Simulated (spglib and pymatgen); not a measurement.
**DySiPt$_{2}$ in Pnma**

Space group Pnma (No. 62); a = 7.294 Å, b = 6.922 Å, c = 5.513 Å, α = β = γ = 90.00°

| atom | site | symmetry | x | y | z |
|---|---|---|---|---|---|
| Dy | 4c | .m. | 0.0264 | 0.2500 | 0.3626 |
| Si | 4c | .m. | 0.1215 | 0.7500 | 0.1366 |
| Pt | 8d | 1 | 0.1809 | 0.0509 | 0.9090 |

Question: Decompose the zone-centre vibrations into irreducible representations and say which are IR or Raman active.

Answer: Point group mmm, 16 atoms in the primitive cell, 48 modes. Γ = 7Ag + 5B1g + 7B2g + 5B3g + 5Au + 7B1u + 5B2u + 7B3u. Acoustic: B1u + B2u + B3u. IR active: 6B1u + 4B2u + 6B3u. Raman active: 7Ag + 5B1g + 7B2g + 5B3g. Silent: 5Au. (Labels as in phonopy's character tables, standard setting.)

Coordinates from mp-1188085 of the Materials Project (computed, not measured). Analysis: spglib and pymatgen, 0.01 Å.
